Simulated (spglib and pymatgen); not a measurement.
YVO$_{4}$: tetragonal, a = 7.1347 Å, b = 7.1347 Å, c = 6.2967 Å, α = 90.00°, β = 90.00°, γ = 90.00°.

Question: Give the spacings of the planes (-2 1 3) and (-1 3 1) and the angle between them.

Answer: d(-2 1 3) = 1.754 Å, d(-1 3 1) = 2.124 Å, angle between normals 49.6°; both lie in the zone [-8 -1 -5].

Question: Give the spacings of the planes (011) and (320) and the angle between them.

Answer: d(011) = 4.721 Å, d(320) = 1.979 Å, angle between normals 68.5°; both lie in the zone [-2 3 -3].

Question: Compute d for (3 0 -2) and (3 -2 1) and their interplanar angle.

Answer: d(3 0 -2) = 1.898 Å, d(3 -2 1) = 1.888 Å, angle between normals 63.1°; both lie in the zone [-4 -9 -6].

Structure: Materials Project mp-19133, relaxed with DFT. By spglib and pymatgen, symprec 0.01 Å.
